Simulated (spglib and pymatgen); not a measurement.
# CaPt5 in P6/mmm

Space group P6/mmm (No. 191); a = b = 5.3557 Å, c = 4.3944 Å, α = β = 90.00°, γ = 120.00°

```csv
atom,site,symmetry,x,y,z
Ca,1a,6/mmm,0.0000,0.0000,0.0000
Pt,2c,-6m2,0.3333,0.6667,0.0000
Pt,3g,mmm,0.5000,0.5000,0.5000
```

Problem. Describe the stacking of atomic layers parallel to (110) and the surface mesh of an ideal cut.

Solution. Surface mesh 4.394 Å × 9.276 Å, angle 90.0°, area 40.76 Å². The stacking repeats (up to a lateral shift) every 2.678 Å. Layers (atoms within 0.1 Å grouped), per mesh:

```tsv
layer	height (Å)	atoms	gap to next (Å)
1	0.00	Ca Pt3	1.34
2	1.34	Pt2	1.34
```

Structure: Materials Project mp-30481, relaxed with DFT. By spglib and pymatgen, symprec 0.01 Å.
